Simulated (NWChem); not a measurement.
System: C3H3NOSi; SMILES N#CC1=CO[SiH2]1

```xyz
9

N      0.1408    -3.0104     0.0000
C      0.0113    -1.8553     0.0000
C     -0.1047    -0.4553     0.0000
C     -1.2028     0.3534     0.0000
O     -0.8444     1.6552     0.0000
Si     0.8340     1.1450     0.0000
H     -2.2737     0.1154     0.0000
H      1.5389     1.5831    -1.2303
H      1.5389     1.5831     1.2303
```
Atoms are numbered in this order, from 1.

Results from NWChem. Structure relaxed at the PBE0/def2-SVP level. Level: PBE0/def2-SVP with SMD (1 M gas to 1 M solution), gas-phase geometry. Reactions with the solvent are ignored.

Estimate the computed values for solvent water. Quantities: solvation free energy (kcal/mol); cavity-dispersion-structure term (kcal/mol); dipole in solution (D).


- solvation free energy (kcal/mol) = -3.5
- cavity-dispersion-structure term (kcal/mol) = 5.4
- dipole in solution (D) = 5.02
